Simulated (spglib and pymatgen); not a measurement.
```
CELL_PARAMETERS angstrom
      7.78725     0.00000     0.00000
     -3.89362     6.74396     0.00000
      0.00000     0.00000     5.51860
ATOMIC_POSITIONS crystal
  Hf 0.00000 0.76516 0.75000
  Hf 0.00000 0.23484 0.25000
  Hf 0.23484 0.00000 0.25000
  Hf 0.76516 0.00000 0.75000
  Hf 0.23484 0.23484 0.75000
  Hf 0.76516 0.76516 0.25000
  Hf 0.66667 0.33333 0.50000
  Hf 0.33333 0.66667 0.50000
  Hf 0.33333 0.66667 0.00000
  Hf 0.66667 0.33333 0.00000
  Si 0.00000 0.40505 0.75000
  Si 0.00000 0.59495 0.25000
  Si 0.59495 0.00000 0.25000
  Si 0.40505 0.00000 0.75000
  Si 0.59495 0.59495 0.75000
  Si 0.40505 0.40505 0.25000
  N  0.00000 0.00000 0.50000
  N  0.00000 0.00000 0.00000
```

Task: Give it as an XYZ file.

Result: 
```xyz
18
Lattice="7.7872 0.0000 0.0000 -3.8936 6.7440 0.0000 0.0000 0.0000 5.5186" Properties=species:S:1:pos:R:3 pbc="T T T"
Hf    -2.9792     5.1602     4.1390
Hf    -0.9144     1.5838     1.3797
Hf     1.8288     0.0000     1.3797
Hf     5.9585     0.0000     4.1390
Hf     0.9144     1.5838     4.1390
Hf     2.9792     5.1602     1.3797
Hf     3.8936     2.2480     2.7593
Hf     0.0000     4.4960     2.7593
Hf     0.0000     4.4960     0.0000
Hf     3.8936     2.2480     0.0000
Si    -1.5771     2.7316     4.1390
Si    -2.3165     4.0123     1.3797
Si     4.6330     0.0000     1.3797
Si     3.1542     0.0000     4.1390
Si     2.3165     4.0123     4.1390
Si     1.5771     2.7316     1.3797
N      0.0000     0.0000     2.7593
N      0.0000     0.0000     0.0000
```

Coordinates from mp-1212442 of the Materials Project (computed, not measured). By spglib and pymatgen, symprec 0.01 Å.
